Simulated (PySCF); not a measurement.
Gas-phase reaction: 4 NaOH + O2 → 2 Na2O + 2 H2O2

Energies from PySCF, thermal terms from the rigid-rotor harmonic-oscillator model, ideal gas at 1 bar. Table values come from the NASA 1993 polynomials. After a fit of one offset per element over all species, the range-separated, M06-2X, PBE0/def2-QZVP and CCSD(T)/def2-TZVPP enthalpies, where run, lie to one side of the table for NaOH (+16 kJ/mol), Na2O (+27 kJ/mol): a fault of the table's entry, another state or a shared error of the levels is possible; this was not checked at source. S°(298 K) at PBE0/def2-TZVP differs from the NASA 1993 table for NaOH (+8 J/mol/K), Na2O (+14 J/mol/K), H2O2 (-8 J/mol/K); whether the harmonic model or the table's entry is off was not settled. † marks an energy on the PBE0/def2-TZVP geometry and frequencies; other levels use their own. CCSD(T) freezes the core. Open shells (unrestricted): O2 (multiplicity 3); the rest are closed-shell singlets. B3LYP is the form with VWN-RPA correlation. For Na the outer core is correlated in a valence basis, which is rough. No R ln 2 is added for the mirror-image form of H2O2. CCSD(T) isn't extrapolated to the basis-set limit; its ΔH°(298 K) is 368.5 kJ in def2-SVP and 424.6 kJ in def2-TZVPP. The harmonic model lacks anharmonicity and excited electronic states, which grow with temperature; levels with a mode under 35 cm⁻¹ are left out. Internal rotation in H2O2 is treated as a harmonic vibration of one conformer, which makes the entropy rough. Soft modes under 120 cm⁻¹ make the harmonic entropy rough for Na2O. The table's entry may be an old estimate for NaOH, Na2O (not checked at source). Warning, large T1 diagnostic: Na2O (CCSD(T)/def2-TZVPP†).

log10 K (1 bar standard state):

```csv
T (K),table,B3LYP/def2-TZVP†,CCSD(T)/def2-TZVPP†,HF/def2-TZVP†,PBE0/def2-SVP†,PBE0/def2-TZVP
600,-44.8,-44.2,-44.9,-63.0,-40.7,-45.5
800,-35.5,-35.3,-35.9,-49.4,-32.7,-36.3
1000,-30.0,-30.0,-30.4,-41.3,-27.9,-30.8
1200,-26.3,-26.5,-26.8,-35.9,-24.7,-27.1
1800,-20.1,-20.6,-20.8,-26.8,-19.4,-21.0
```
Ten kJ in ΔG° is worth 0.87 decades in K at 600 K and 0.29 at 1800 K.
